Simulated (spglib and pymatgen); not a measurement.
# Tl2FeCu3Se4 in P-4m2

Space group P-4m2 (No. 115); a = b = 3.908 Å, c = 14.413 Å, α = β = γ = 90.00°

```json
[
 {"atom": "Tl", "site": "2g", "symmetry": "2mm.", "x": "0.0000", "y": "0.5000", "z": "0.2600"},
 {"atom": "Fe", "site": "1b", "symmetry": "-4m2", "x": "0.5000", "y": "0.5000", "z": "0.0000"},
 {"atom": "Cu", "site": "1d", "symmetry": "-4m2", "x": "0.0000", "y": "0.0000", "z": "0.5000"},
 {"atom": "Cu", "site": "1a", "symmetry": "-4m2", "x": "0.0000", "y": "0.0000", "z": "0.0000"},
 {"atom": "Cu", "site": "1c", "symmetry": "-4m2", "x": "0.5000", "y": "0.5000", "z": "0.5000"},
 {"atom": "Se", "site": "2g", "symmetry": "2mm.", "x": "0.5000", "y": "0.0000", "z": "0.1050"},
 {"atom": "Se", "site": "2g", "symmetry": "2mm.", "x": "0.5000", "y": "0.0000", "z": "0.3922"}
]
```

Question: Expand the sites to the full conventional cell.

Answer: 10 atoms, in fractional coordinates:

| atom | x | y | z |
|---|---|---|---|
| Tl | 0.0000 | 0.5000 | 0.2600 |
| Tl | 0.5000 | 0.0000 | 0.7400 |
| Fe | 0.5000 | 0.5000 | 0.0000 |
| Cu | 0.0000 | 0.0000 | 0.5000 |
| Cu | 0.0000 | 0.0000 | 0.0000 |
| Cu | 0.5000 | 0.5000 | 0.5000 |
| Se | 0.0000 | 0.5000 | 0.8950 |
| Se | 0.5000 | 0.0000 | 0.1050 |
| Se | 0.0000 | 0.5000 | 0.6078 |
| Se | 0.5000 | 0.0000 | 0.3922 |

Coordinates from mp-1216847 of the Materials Project (computed, not measured). (spglib and pymatgen; tolerance 0.01 Å.)
